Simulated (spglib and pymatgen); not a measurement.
```cif
data_Co28Ga64Hf24
_chemical_formula_sum 'Hf24 Ga64 Co28'
_space_group_name_H-M_alt 'Fm-3m'
_space_group_IT_number 225
_space_group_name_Hall '-F 4 2 3'
_cell_length_a 12.01276
_cell_length_b 12.01276
_cell_length_c 12.01276
_cell_angle_alpha 90.000
_cell_angle_beta 90.000
_cell_angle_gamma 90.000
loop_
_atom_site_label
_atom_site_type_symbol
_atom_site_symmetry_multiplicity
_atom_site_Wyckoff_symbol
_atom_site_fract_x
_atom_site_fract_y
_atom_site_fract_z
_atom_site_occupancy
Hf1 Hf 24 e 0.00000 0.00000 0.30490 1
Ga1 Ga 32 f 0.12064 0.12064 0.12064 1
Ga2 Ga 32 f 0.33999 0.33999 0.33999 1
Co1 Co 4 a 0.00000 0.00000 0.00000 1
Co2 Co 24 d 0.00000 0.25000 0.25000 1
```

### Question
What layers does a cut along (001) meet, and what is the surface unit cell?

### Answer
Surface mesh 8.494 Å × 8.494 Å, angle 90.0°, area 72.15 Å². The stacking repeats (up to a lateral shift) every 6.006 Å. Layers (atoms within 0.1 Å grouped), per mesh:

| layer | height (Å) | atoms | gap to next (Å) |
|---|---|---|---|
| 1 | 0.00 | Ga4 | 0.47 |
| 2 | 0.47 | Ga4 | 0.42 |
| 3 | 0.89 | Hf | 0.66 |
| 4 | 1.55 | Co4 | 0.66 |
| 5 | 2.21 | Hf | 0.42 |
| 6 | 2.63 | Ga4 | 0.47 |
| 7 | 3.11 | Ga4 | 1.45 |
| 8 | 4.56 | Co3 Hf4 | 1.45 |

Structure: Materials Project mp-1193188, relaxed with DFT. By spglib and pymatgen, symprec 0.01 Å.
